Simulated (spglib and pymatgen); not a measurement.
A powder of KRb2LuCl6 is cubic.

Simulated powder pattern, Cu Kα, λ = 1.54184 Å (kinematic, ideal powder, no thermal factors, no anomalous dispersion; the 18 strongest lines at most, above 1 %, up to 2θ = 90°):

| 2θ (°) | I/Imax (%) |
|---|---|
| 13.76 | 50 |
| 15.90 | 17 |
| 22.56 | 100 |
| 26.52 | 20 |
| 27.72 | 12 |
| 32.11 | 73 |
| 39.60 | 46 |
| 42.11 | 15 |
| 46.05 | 49 |
| 48.29 | 14 |
| 51.87 | 24 |
| 57.25 | 16 |
| 59.18 | 8.7 |
| 62.32 | 27 |
| 71.85 | 12 |
| 76.41 | 20 |
| 85.29 | 15 |
| 89.68 | 15 |

What lattice and cell parameters give these lines?

Centring F, a = b = c = 11.1493 Å, α = β = γ = 90.00°. Lines: 13.76° (111), 15.90° (200), 22.56° (220), 26.52° (311), 27.72° (222), 32.11° (400), 39.60° (422), 42.11° (511)+(333), 46.05° (440), 48.29° (531), 51.87° (620), 57.25° (444), 59.18° (551)+(711), 62.32° (642), 71.85° (822)+(660), 76.41° (840), 85.29° (844), 89.68° (862)+(10 2 0). The structure behind the pattern has space group Fm-3m (No. 225); the lines alone need not fix it.

Structure: Materials Project mp-1114035, relaxed with DFT. Analysis: spglib and pymatgen, 0.01 Å.
